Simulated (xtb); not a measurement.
xtb input:

```bash
xtb mol.xyz --gfn 1 --sp --chrg 1 --uhf 0
```
mol.xyz:
```
3

B     -0.00000000    -0.00000000    -0.81583074
N      0.00000000     0.00000000     0.38359461
H      0.00000000     0.00000000     1.39399142
```

Q: What final total energy does it print?

A: -4.49328 Eh (GFN1-xTB).

It need not be the lowest isomer of its formula.
